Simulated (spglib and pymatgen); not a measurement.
# TmBi₂BrO₄: one structure

Space group P4/mmm (No. 123); a = b = 3.8903 Å, c = 9.2596 Å, α = β = γ = 90.00°

```tsv
atom	site	symmetry	x	y	z
Tm	1a	4/mmm	0.0000	0.0000	0.0000
Bi	2h	4mm	0.5000	0.5000	0.2686
Br	1b	4/mmm	0.0000	0.0000	0.5000
O	4i	2mm.	0.0000	0.5000	0.1462
```

### Question
Compute the powder pattern for Cu Kα radiation (λ = 1.54184 Å).

### Answer
Simulated powder pattern, Cu Kα, λ = 1.54184 Å (kinematic, ideal powder, no thermal factors, no anomalous dispersion; the 30 strongest lines at most, above 1 %, up to 2θ = 90°):

```
2θ (°)  d (Å)  I/Imax (%)    hkl
------  -----  ----------  -----
9.55    9.260         5.4  (001)
19.17   4.630         4.7  (002)
22.86   3.890         5.6  (100)
24.82   3.587         6.8  (101)
28.93   3.087         1.7  (003)
30.00   2.978         100  (102)
32.55   2.751          34  (110)
38.05   2.365         2.2  (112)
38.91   2.315         9.4  (004)
44.10   2.054         7.0  (113)
45.60   1.989         1.0  (104)
46.70   1.945          19  (200)
50.92   1.793         1.5  (202)
51.60   1.771          24  (114)
52.60   1.740         1.4  (210)
53.60   1.710         1.9  (211)
54.91   1.672         4.6  (105)
55.87   1.646         1.4  (203)
56.51   1.629          35  (212)
62.35   1.489          10  (204)
65.01   1.435         8.6  (106)
68.18   1.375         6.0  (220)
74.89   1.268         3.7  (215)
76.25   1.249         7.4  (302)
77.61   1.230         6.3  (310)
80.58   1.192         1.9  (117)
81.38   1.182         5.0  (224)
83.79   1.155         8.8  (216)
84.85   1.143         2.0  (313)
89.63   1.094         2.3  (207)
```

Structure: Materials Project mp-546350, relaxed with DFT. (spglib and pymatgen; tolerance 0.01 Å.)
